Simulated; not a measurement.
## Ag3AuSe2 (I4_132): excitons and absorption by GW and BSE

Wanted: the optical gap of Ag3AuSe2 (I4_132), as against its quasiparticle gap.

Calculated with an electronic-structure code; G0W0 and the Bethe-Salpeter equation on r2SCAN, plane waves, PAW.

In doubt: one-shot GW on d or f shells is unsure, so the values of those runs are not to be relied on.

## (1) The structure

Symmetry: I4_132, No. 214, cubic system. The conventional cell has a = 9.950 Å, b = 9.950 Å, c = 9.950 Å, α = 90.00°, β = 90.00°, γ = 90.00°. Nearest to Ag lie 4 Se at 2.74 to 2.87 Å and 2 Au at 3.01 Å and 2 Ag at 3.01 Å. Nearest to Se lie 1 Au at 2.48 Å and 6 Ag at 2.74 to 2.87 Å. Nearest to Au lie 2 Se at 2.48 Å. Farther neighbours and most contacts between anions are not listed.

Geometry: measured cell, ions relaxed with r2SCAN. The runs that relaxed it are not among those shown. Spin-orbit coupling is left out unless a step names it.

## (2) The shift of the conduction bands

Now the one-shot GW correction: screening in the RPA, then the self-energy of the levels asked for. This step takes hard PAW files.

This step: G0W0 on r2SCAN, plane waves, PAW.

input.yaml

```yaml
crystal:
  lattice:
    - [-4.975, 4.975, 4.975]
    - [4.975, -4.975, 4.975]
    - [4.975, 4.975, -4.975]
  atoms:
    - { symbol: Ag, position: [0.25, 0.6207106707, 0.3707106707] }
    - { symbol: Ag, position: [0.6207106707, 0.75, 0.3707106707] }
    - { symbol: Ag, position: [0.75, 0.8792893293, 0.1292893293] }
    - { symbol: Ag, position: [0.8792893293, 0.25, 0.1292893293] }
    - { symbol: Ag, position: [0.3707106707, 0.25, 0.6207106707] }
    - { symbol: Ag, position: [0.3707106707, 0.6207106707, 0.75] }
    - { symbol: Ag, position: [0.1292893293, 0.75, 0.8792893293] }
    - { symbol: Ag, position: [0.1292893293, 0.8792893293, 0.25] }
    - { symbol: Ag, position: [0.25, 0.1292893293, 0.8792893293] }
    - { symbol: Ag, position: [0.6207106707, 0.3707106707, 0.25] }
    - { symbol: Ag, position: [0.75, 0.3707106707, 0.6207106707] }
    - { symbol: Ag, position: [0.8792893293, 0.1292893293, 0.75] }
    - { symbol: Se, position: [0.5378148057, 0.5378148057, 0.5378148057] }
    - { symbol: Se, position: [0.5378148057, 0.5, 0.0] }
    - { symbol: Se, position: [0.5, 0.0, 0.9621851943] }
    - { symbol: Se, position: [0.0, 0.5378148057, 0.5] }
    - { symbol: Se, position: [0.9621851943, 0.5, 0.0] }
    - { symbol: Se, position: [0.9621851943, 0.9621851943, 0.9621851943] }
    - { symbol: Se, position: [0.0, 0.9621851943, 0.5] }
    - { symbol: Se, position: [0.5, 0.0, 0.5378148057] }
    - { symbol: Au, position: [0.25, 0.25, 0.25] }
    - { symbol: Au, position: [0.25, 0.5, 0.0] }
    - { symbol: Au, position: [0.5, 0.0, 0.25] }
    - { symbol: Au, position: [0.0, 0.25, 0.5] }
kpoints:
  mp_grid: { grid: [2, 2, 2] }
hamiltonian:
  xc: r2scan
  pseudopotentials: { kind: paw, source: dft }
scf:
  occupations: { method: fixed }
gw:
  n_empty_bands: 5240
  ecut_chi: 280.0
  qp_bands: [v4, c4]
  qp_kpoints: band_edges
  screening: { model: contour_deformation }
```

Command:

```console
> dft run input.yaml --threads 16 --pin off --max-ram 82944MiB --backend cuda --events-out ev --progress --plain --runs-dir out --devices 1 --max-vram 78GiB
```

Numbers of over 12 decimals in the logs are rounded to 6 here.

Log:

```text
GPUs: using 1 of 1 available (devices: 1).
Engine: dft, aarch64-unknown-linux-gnu
Pseudopotentials: kind: paw
Pseudopotential: Ag, paw, valence charge 19, recommended cutoff 680 eV (meta_gga), Ag.paw
Pseudopotential: Se, paw, valence charge 16, recommended cutoff 820 eV (meta_gga), Se.paw
Pseudopotential: Au, paw, valence charge 19, recommended cutoff 930 eV (meta_gga), Au.paw
Functional definition: r2SCAN
  parameter k0 = 0.174
  parameter k1 = 0.065
  parameter a1 = 4.9479
  exchange = r2scan_x(k0 = k0, k1 = k1, a1 = a1)
  correlation = r2scan_c
[...]
Crystal: 24 atoms, lattice volume = 492.537 Å³
Basis set: ecut = 930 eV, 31677 PW (Γ), exchange–correlation on 432×432×432 points (64 copies of the dense FFT grid, shifted against one another)
Bands: 260, of which v1, the nominal top of the filled ones, is band 216 counted from 1 (215 counted from 0)
Symmetry: 24 space group operations
Space group: I4132 (ITA 214), of the structure as read, at distance tolerance 7.9e-5 Å
k-points: 3 of 8
Non-local potential: Ag, projectors of the file, l = 0: 3, l = 1: 2, l = 2: 2, l = 3: 2
Non-local potential: Se, projectors of the file, l = 0: 2, l = 1: 2, l = 2: 3, l = 3: 1
Non-local potential: Au, projectors of the file, l = 0: 3, l = 1: 3, l = 2: 2, l = 3: 2
PAW form: soft (Blöchl's): semilocal exchange-correlation on the pseudo side does not see the compensation charge
PAW frozen core: Ag, regenerated for the run's functional (the file was generated under x = pbe(κ = 0.804, μ = 0.219515), c = pbe(β = 0.066725))
PAW frozen core: Se, regenerated for the run's functional (the file was generated under x = pbe(κ = 0.804, μ = 0.219515), c = pbe(β = 0.066725))
[...]
SCF 1 converged in 11 iterations: F = -188025.234950 eV  dr2 = 8.03e-9
[...]
SCF converged after 11 iterations
[...]
--- G₀W₀: contour deformation, 9 samples at zero and on the imaginary axis and 2 off it, 8 q-points, 5240 empty bands' worth ---
  eigenvalues of the whole cell's RPA ε∞ on this k-mesh (on a slab, of 1 + 4πα/V) = 22.9197, 22.9197, 22.9197; static W/v taken at q = 0 is 0.043631
  bands read: the sum over 5456 bands ends inside a degenerate multiplet in 1 slot, whose members it reads at an even weight; the widest, k=0: bands 5456 to 5458 (counted from 1) at 1/3 each
  gw.qp_kpoints: band_edges: 3 of 3 stored k-points solved, in 1 pass; an edge of the gap read off the rows below is read off those points alone
    ik  band        ε_KS         Σx   Σc(E_QP)       V_xc       Z   E_QP_lin       E_QP  E_QP is
     0   213     13.5343   -24.6133     2.3778   -21.8806  0.7394    13.1723    13.1795  root
     0   214     13.5343   -24.6133     2.3778   -21.8806  0.7394    13.1723    13.1795  root
     0   215     13.8145   -24.4523     2.2871   -21.8004  0.7421    13.4420    13.4496  root
     0   216     13.8145   -24.4523     2.2871   -21.8004  0.7421    13.4420    13.4496  root
     0   217     14.2755   -13.3605    -3.6583   -16.8288  0.7666    14.0866    14.0855  root
     0   218     14.6301   -10.7825    -3.3205   -13.8841  0.7741    14.4127    14.4113  root
     0   219     14.6301   -10.7825    -3.3205   -13.8841  0.7741    14.4127    14.4113  root
     0   220     15.0269   -11.9467    -3.7873   -15.5494  0.7698    14.8434    14.8423  root
[...]
2   217     15.8998   -10.9248    -3.6897   -14.4215  0.7663    15.7080    15.7067  root
     2   218     15.8998   -10.9248    -3.6897   -14.4215  0.7663    15.7080    15.7067  root
     2   219     15.8998   -10.9248    -3.6897   -14.4215  0.7663    15.7080    15.7067  root
     2   220     16.4440   -12.3409    -3.8719   -16.0839  0.7564    16.3156    16.3150  root
```

Elapsed: 4.4 min, on 1 × NVIDIA GB200 (shared by 2 runs) with 16 threads of Arm Neoverse V2, shared host; peak memory 35 GiB; 6.5 min of CPU time.

This step gave:

```yaml
bands_summed: 5456
rpa_eps_infinity_on_this_mesh_eigenvalues: 22.92, 22.92, 22.92
plane_waves_in_the_screening_matrix: 5281
q_points_in_the_mesh: 8
g0w0_gap_on_the_mesh: 0.6359 eV
k_of_the_valence_top: 0, 0, 0
k_of_the_conduction_bottom: 0, 0, 0
starting_gap_on_the_mesh: 0.4610 eV
z_at_the_valence_top: 0.7421
z_at_the_conduction_bottom: 0.7666
least_direct_g0w0_gap_on_the_computed_points: 0.6359 eV
```

The gap on the mesh goes from 0.46 eV to 0.64 eV, a correction of +0.17 eV. Between the two edge states, bare exchange in place of the xc potential would open the gap by 6.12 eV, and correlation takes back 5.95 eV.

The least gap on the mesh changes by +0.175 eV; this is taken as a rigid shift (scissors) of the empty bands in the next step. The G0W0 run used hard PAW files, the next step default PAW.

## (3) Excitons and spectrum

Light makes an electron and a hole together. The Bethe-Salpeter equation adds their screened attraction and their exchange, in a window of bands around the gap. The screening is rebuilt for this mesh, statically, with 800 empty bands and 150 eV, which need not match the G0W0 run that gave the shift.

This step: Bethe-Salpeter equation with static RPA screening on r2SCAN, plane waves, PAW.

Edit input.yaml of step 2 so:

```diff
@@ -31,6 +31,5 @@
 kpoints:
-  mp_grid: { grid: [2, 2, 2] }
+  mp_grid: { grid: [4, 4, 4] }
 hamiltonian:
   xc: r2scan
-  pseudopotentials: { kind: paw, source: dft }
 scf:
@@ -38,6 +37,14 @@
 gw:
-  n_empty_bands: 5240
-  ecut_chi: 280.0
-  qp_bands: [v4, c4]
-  qp_kpoints: band_edges
-  screening: { model: contour_deformation }
+  n_empty_bands: 800
+  ecut_chi: 150
+  qp_bands: [v1, c1]
+  qp_kpoints: []
+  bse:
+    transition_bands: [v29, c12]
+    qp_source: scissors
+    spin: both
+    broadening: 0.15
+    e_max: 5
+    de: 0.05
+    n_excitons: 12
+    scissors: 0.175
```

Log:

```text
GPUs: using 1 of 1 available (devices: 1).
[...]
Crystal: 24 atoms, lattice volume = 492.537 Å³
Basis set: ecut = 500 eV, 12527 PW (Γ), exchange–correlation on 256×256×256 points (64 copies of the dense FFT grid, shifted against one another)
Bands: 260, of which v1, the nominal top of the filled ones, is band 216 counted from 1 (215 counted from 0)
[... 1 set-up line left out ...]
[...]
k-points: 8 of 64
[...]
SCF iter   1: F=—  HF=-187729.926108 eV  |F-HF|=—  |Δ(HF+E_count)|=         —  Δρ=1.10e-2  dr2=5.79e-1  dr2_τ=1.07e-1  ethr=1.77e-3  ⟨swp⟩=4.6  Hψ=5757  notcnv=0  defer=296
[...]
SCF iter   9: F=-187729.869613 eV  HF=-187729.869613 eV  |F-HF|=1.16e-9  |Δ(HF+E_count)|=   8.28e-8  Δρ=1.37e-6  dr2=1.46e-8  dr2_τ=8.68e-10  ethr=2.31e-11  ⟨swp⟩=8.8  Hψ=7969  notcnv=0
SCF 1 converged in 9 iterations: F = -187729.869613 eV  dr2 = 1.46e-8
[...]
SCF converged after 9 iterations
[...]
--- G₀W₀: static screening alone, 64 q-points, 800 empty bands' worth ---
[...]
no quasiparticle row is asked (gw.qp_kpoints: []): no self-energy is formed
--- BSE, the full Hamiltonian: transition bands 188..228 (1-based), QP source scissors Δ = 0.1750 eV, η = 0.1500 eV ---
  direct gap over the transition bands E_g = 0.6447 eV
  independent-particle ε₂ (isotropic): the first peak in photon energy that reaches 0.5 of the largest value on the photon grid stands at 1.7500 eV
  singlet: D = 22325 transitions (at most N_k N_v N_c = 64·30·13), matrices of 332.27 MB by symmetry, their asymmetry as assembled 2.20e-13
    solver: dense (22325 poles)
    ε₂ (isotropic): the first peak in photon energy that reaches 0.5 of the largest value on the photon grid stands at 1.1000 eV
    lowest excitons Ω (binding E_g − Ω): Ω1 = 0.5627 eV (0.0820 eV) Ω2 = 0.5627 eV (0.0820 eV) Ω3 = 0.8433 eV (-0.1986 eV)
  triplet (exchange-off; dark — its exciton energies are the physical product): D = 22325 transitions (at most N_k N_v N_c = 64·30·13), matrices of 332.27 MB by symmetry, their asymmetry as assembled 2.20e-13
    solver: dense (22325 poles)
[...]
```

It took 1.9 min on 1 × NVIDIA GB200 (shared by 2 runs) with 16 threads; peak memory 17 GiB.

bse_excitons_triplet.tsv:

```text
# bse excitons: channel = triplet (dark — its exciton energies are the physical product), n_excitons = 12 (ranked ascending in energy_ev)
# transition_bands = [188, 228] (1-based inclusive; [v29, c12]), kernel dimension D = 22325 (at most N_k N_v N_c = 64 x 30 x 13), memory of the matrices that symmetry leaves = 332274816 bytes
# qp_source = scissors, shift_ev = 0.175000
# broadening_ev = 0.150000
# hamiltonian = full (excitation and de-excitation coupled)
# exchange_cutoff = none
# solver = dense
# direct_gap_ev = 0.644743
# matrix_asymmetry = 2.196049e-13
# rank	energy_ev	weight_ang2	binding_ev
1	0.560762	0.000000e0	0.083981
2	0.560762	0.000000e0	0.083981
3	0.841065	1.326848e1	-0.196322
4	0.841065	1.326848e1	-0.196322
5	0.841065	1.326848e1	-0.196322
6	0.926700	0.000000e0	-0.281957
7	0.926772	0.000000e0	-0.282029
8	0.926772	0.000000e0	-0.282029
9	0.926821	0.000000e0	-0.282078
10	1.075020	2.272837e1	-0.430277
11	1.075020	2.272837e1	-0.430277
12	1.075020	2.272837e1	-0.430277
```

This step gave:

- RPA ε∞ on this mesh (eigenvalues): 13.54, 13.54, 13.54
- lowest singlet exciton: 0.5627 eV
- binding of the lowest state below the direct gap: 0.08205 eV
- first strong exciton (over a fiftieth of the strongest listed): 0.8433 eV
- direct gap of the transition levels: 0.6447 eV
- transitions in the window: 22325
- lowest triplet exciton: 0.5608 eV
- triplet binding: 0.08398 eV

The binding is 0.86 times the screened Coulomb term of one mesh cell (0.10 eV), so it is not shown settled.

The lowest singlet stands at 0.563 eV, 0.082 eV under the least direct gap on its mesh.

Singlet. Exciton lines, with heights relative to the strongest:

| position (eV) | lines merged | label | weight, relative |
| --- | --- | --- | --- |
| 0.563 | 2 | binding 0.082 eV | 0.0 |
| 0.843 | 3 | 0.199 eV above the gap | 55 |
| 0.928 | 1 | 0.284 eV above the gap | 0.0 |
| 0.929 | 2 | 0.285 eV above the gap | 0.0 |
| 0.930 | 1 | 0.286 eV above the gap | 0.0 |
| 1.083 | 3 | 0.438 eV above the gap | 100 |

Labels count from the least direct gap. A state built on deeper or higher bands can be bound though it lies near or above that gap.

Lorentzian half-width 0.15 eV; transition window only. Limits: finite bands, cutoff and mesh; d shell near the gap, gap tends to lie low; no spin-orbit coupling; exciton not shown settled in the k mesh. Table of ε₂ by photon energy; read off at these points:

| photon energy (eV) | BSE xx=yy=zz | no interaction, no local fields xx=yy=zz |
| --- | --- | --- |
| 0.00 | 0 | 0 |
| 0.20 | 0.269 | 0.174 |
| 0.40 | 0.665 | 0.411 |
| 0.60 | 1.57 | 0.868 |
| 0.80 | 4.42 | 2.24 |
| 1.00 | 6.79 | 4.23 |
| 1.10 | 8.22 | 5.34 |
| 1.20 | 7.67 | 6.38 |
| 1.40 | 7.62 | 6.29 |
| 1.60 | 8.22 | 6.31 |
| 1.75 | 6.23 | 7.27 |
| 1.80 | 5.38 | 6.61 |
| 2.00 | 5.56 | 4.18 |
| 2.20 | 6.42 | 5.26 |
| 2.40 | 7.51 | 6.06 |
| 2.60 | 8.50 | 7.03 |
| 2.80 | 10.3 | 8.23 |
| 3.00 | 10.8 | 10.6 |
| 3.05 | 10.8 | 11.0 |
| 3.20 | 10.1 | 12.5 |
| 3.40 | 9.24 | 11.9 |
| 3.60 | 9.75 | 11.5 |
| 3.80 | 9.12 | 12.9 |
| 4.00 | 7.91 | 11.6 |
| 4.20 | 7.15 | 10.2 |
| 4.40 | 6.11 | 8.37 |
| 4.60 | 5.83 | 7.49 |
| 4.80 | 4.77 | 6.62 |
| 5.00 | 4.09 | 5.42 |

Lorentzian half-width 0.15 eV; transition window only. The ε₁ by photon energy:

```
photon energy (eV)  BSE xx=yy=zz  no interaction, no local fields xx=yy=zz
               0.0          11.3                                      10.4
               0.2          11.5                                      10.5
               0.4          12.0                                      10.9
               0.6          13.1                                      11.6
               0.8          13.9                                      12.6
               1.0          12.8                                      12.1
               1.2          9.57                                      10.6
               1.4          8.28                                      9.31
               1.6          6.91                                      8.73
               1.8          5.36                                      6.17
               2.0          7.58                                      7.39
               2.2          7.22                                      8.41
               2.4          7.30                                      8.93
               2.6          7.16                                      8.70
               2.8          6.06                                      8.97
               3.0          3.81                                      8.34
               3.2          1.81                                      6.02
               3.4          1.30                                      3.54
               3.6         0.876                                      3.01
               3.8         -1.26                                      1.07
               4.0         -1.82                                     -1.41
               4.2         -2.17                                     -2.96
               4.4         -2.51                                     -3.77
               4.6         -2.75                                     -3.42
               4.8         -3.15                                     -4.10
               5.0         -2.95                                     -3.98
```

## (4) Results

```
direct gap of the transition levels                            : 0.645 eV
lowest singlet exciton                                         : 0.563 eV (not shown settled in the k mesh)
binding of the lowest state below the direct gap               : 0.082 eV (not shown settled in the k mesh)
first strong exciton (over a fiftieth of the strongest listed) : 0.843 eV (not shown settled in the k mesh)
lowest triplet exciton                                         : 0.561 eV (not shown settled in the k mesh)
BSE settings                                                   : 4×4×4 mesh, bands v29 to c12, scissors 0.175 eV, screening to 150 eV, broadening 0.15 eV
known limits                                                   : not at the basis limit; d shell near the gap, gap tends to lie low; no spin-orbit coupling; coarse k mesh
```

In words: The lowest singlet lies at 0.563 eV, 0.082 eV below the direct gap of 0.645 eV; it is dark (under 2 % of the strongest listed), and the first strong state is at 0.843 eV, above the gap. The lowest triplet lies 2 meV below the lowest singlet, which need not be its partner. Averaged over the axes and within the window, the tallest peak of ε₂ lies at 3.8 eV without the electron-hole interaction and at 3.0 eV with it (not always the same feature), and its height goes from 13 to 11; the share of the area under ε₂ that lies below the direct gap goes from 1 % (broadening alone) to 1 %. One cell of this mesh carries a screened Coulomb term of about 0.10 eV (Madelung constant of a cube times e² over ε∞ and the supercell's size), and the binding is 0.86 times that, so much of it may be the mesh's own, and it is not shown settled. Screening is static and electronic alone, with no phonons, and the spectrum holds only transitions inside the band window. The 2×2×2 mesh is coarse for this cell (its supercell is 17 Å along the shortest edge). The RPA ε∞ on it, from the r2SCAN start, is 22.92; such meshes misread the long-range screening, most where the gap is narrow. A d shell, filled or nearly so, lies near the gap. One-shot GW converges very slowly in bands there, not always from below, and on a semilocal start the gap tends to come out low; starts rich in exact exchange can overshoot instead. The many-body steps are scalar-relativistic: spin-orbit coupling is not in them.

[Paths, hosts, dates, memory and timing lines, banners, echoed tables and standing remarks are left out of the program output.]

[Logs are printed without paths, hosts, clocks, repeated set-up lines and the standing remarks that a program may print on its own settings, such as how far it seeks lower states.]

[Runs of the session that timed out or met a known fault of the program may be left out.]

[Cells called generated may have been cut or substituted from an entry of the Crystallography Open Database or the Materials Project.]

[Hosts, paths, dates, database ids (printed as entryN), source tags and the programs' standing remarks are cut or masked in the printed files.]
